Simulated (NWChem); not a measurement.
Molecule: C$_{3}$H$_{4}$OSe; SMILES C1OC=C[Se]1

```xyz
9

C     -0.7971    -1.6009     0.0003
C     -1.3216    -0.3741     0.0019
Se     0.0177     0.9685    -0.0013
C      1.2873    -0.5619     0.0002
O      0.5456    -1.7617    -0.0031
H     -1.3472    -2.5434     0.0010
H     -2.3827    -0.1344     0.0044
H      1.9178    -0.5204     0.9018
H      1.9224    -0.5186    -0.8980
```
Atoms are numbered in this order, from 1.

This is a stationary point of PBE0/def2-SVP (NWChem), point group Cs. This build's default masses of Se (78.918 u) and Br (79.917 u) are each other's, which moves their modes by up to 0.6 %.

### Question
Is it a minimum? If not, what does it relax to?

### Answer
No. It has an imaginary frequency of 103i cm⁻¹. Following that mode (on a finer grid) lowers the energy by 0.4 kcal/mol and ends, with real frequencies alone, at point group C1:
```xyz
9

C     -0.7795    -1.5959    -0.0084
C     -1.3013    -0.3707    -0.1135
Se     0.0309     0.9710     0.0781
C      1.2683    -0.5628    -0.1233
O      0.5553    -1.7320     0.1898
H     -1.3250    -2.5411    -0.0185
H     -2.3577    -0.1359    -0.2276
H      2.1221    -0.4640     0.5595
H      1.6181    -0.6003    -1.1699
```
